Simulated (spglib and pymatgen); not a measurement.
Simulated powder pattern, Cu Kα, λ = 1.54184 Å (kinematic, ideal powder, no thermal factors, no anomalous dispersion; the 14 strongest lines at most, above 1 %, up to 2θ = 90°):

```csv
2θ (°),I/Imax (%)
34.23,10
35.43,100
39.38,11
39.64,24
44.26,35
44.50,31
61.70,18
62.07,19
64.39,5.4
68.12,9.9
71.59,19
82.33,9.5
82.66,7.8
88.66,9.0
```

Question: Which structure gives this pattern?
A. ZrNi2, Fd-3m, origin choice 1 (No. 227), a = b = c = 6.9119 Å, α = β = γ = 90.00°
B. ZrGe, Pnma (No. 62), a = 7.0961 Å, b = 3.9151 Å, c = 5.4127 Å, α = β = γ = 90.00°
C. Zr2Ni, I4/mcm (No. 140), a = b = 6.4710 Å, c = 5.2399 Å, α = β = γ = 90.00°
D. ZrO2, P4₂/nmc, origin choice 1 (No. 137), a = b = 3.6002 Å, c = 5.2252 Å, α = β = γ = 90.00°

Answer: C, Zr2Ni, I4/mcm (No. 140), a = b = 6.4710 Å, c = 5.2399 Å, α = β = γ = 90.00°

Other candidates: ZrNi2, DFT-relaxed, Materials Project mp-2250; ZrO2, DFT-relaxed, Materials Project mp-2574; ZrGe, DFT-relaxed, Materials Project mp-1025513.

The structure is the DFT-relaxed one (GGA, GGA+U or r2SCAN) of Materials Project entry mp-328. Analysis: spglib and pymatgen, 0.01 Å.
